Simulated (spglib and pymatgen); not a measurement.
Space group R-3m, hexagonal axes (No. 166); a = b = 4.4135 Å, c = 24.4853 Å, α = β = 90.00°, γ = 120.00°

```tsv
atom	site	symmetry	x	y	z
Er	3a	-3m	0.0000	0.0000	0.0000
Tl	3b	-3m	0.0000	0.0000	0.5000
Te	6c	3m	0.0000	0.0000	0.2631
```

Q: Compute the powder pattern for Co Kα radiation (λ = 1.79026 Å).

A: Simulated powder pattern, Co Kα, λ = 1.79026 Å (kinematic, ideal powder, no thermal factors, no anomalous dispersion; the 30 strongest lines at most, above 1 %, up to 2θ = 90°):

```
2θ (°)  d (Å)  I/Imax (%)          hkl
------  -----  ----------  -----------
25.34   4.081         3.6       (0006)
27.42   3.776         1.2   (1 0 -1 1)
28.40   3.649         5.6   (0 1 -1 2)
32.05   3.242         100   (1 0 -1 4)
34.56   3.013         4.0   (0 1 -1 5)
38.42   2.721         2.3       (0009)
40.59   2.580         1.5   (1 0 -1 7)
44.01   2.389          38   (0 1 -1 8)
47.86   2.207          36   (1 1 -2 0)
51.46   2.062         3.3  (1 0 -1 10)
52.04   2.040         6.3   (0 0 0 12)
54.92   1.941         3.2   (1 1 -2 6)
55.47   1.924         1.5  (0 1 -1 11)
56.60   1.888         1.0   (2 0 -2 2)
58.77   1.824          19   (0 2 -2 4)
62.97   1.714         3.4   (1 1 -2 9)
63.99   1.689         2.5  (1 0 -1 13)
67.03   1.621          11   (2 0 -2 8)
68.51   1.590         2.6  (0 1 -1 14)
72.91   1.507         1.3  (0 2 -2 10)
73.38   1.498          14  (1 1 -2 12)
78.11   1.421         4.5  (1 0 -1 16)
79.08   1.406          17   (2 1 -3 4)
83.23   1.348         1.6  (0 1 -1 17)
83.71   1.341         1.3  (0 2 -2 13)
86.01   1.312         1.4  (1 1 -2 15)
86.50   1.306          12   (1 2 -3 8)
87.86   1.290         1.4  (2 0 -2 14)
89.27   1.274         6.8   (3 0 -3 0)
```

Structure: Materials Project mp-1007907, relaxed with DFT. Analysis: spglib and pymatgen, 0.01 Å.
